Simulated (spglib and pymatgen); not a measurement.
Simulated powder pattern, Co Kα, λ = 1.79026 Å (kinematic, ideal powder, no thermal factors, no anomalous dispersion; the 14 strongest lines at most, above 1 %, up to 2θ = 90°):

```csv
2θ (°),I/Imax (%)
17.21,50
28.29,98
33.30,36
34.83,54
40.44,100
44.25,19
50.08,44
53.35,11
58.52,64
61.48,11
66.25,20
69.93,18
73.54,22
80.56,23
```

### Question
Which structure gives this pattern?
A) Rb2LiBiCl6, Fm-3m (No. 225), a = b = c = 10.6281 Å, α = β = γ = 90.00°
B) Rb2LiSbCl6, Fm-3m (No. 225), a = b = c = 10.3605 Å, α = β = γ = 90.00°
C) Rb2LiInCl6, Fm-3m (No. 225), a = b = c = 10.3172 Å, α = β = γ = 90.00°
D) Rb2TlSbCl6, Fm-3m (No. 225), a = b = c = 11.3901 Å, α = β = γ = 90.00°

### Answer
B, Rb2LiSbCl6, Fm-3m (No. 225), a = b = c = 10.3605 Å, α = β = γ = 90.00°

Other candidates: Rb2LiBiCl6, DFT-relaxed, Materials Project mp-1110684; Rb2LiInCl6, DFT-relaxed, Materials Project mp-989583; Rb2TlSbCl6, DFT-relaxed, Materials Project mp-1114002.

Coordinates from mp-1110680 of the Materials Project (computed, not measured). (spglib and pymatgen; tolerance 0.01 Å.)
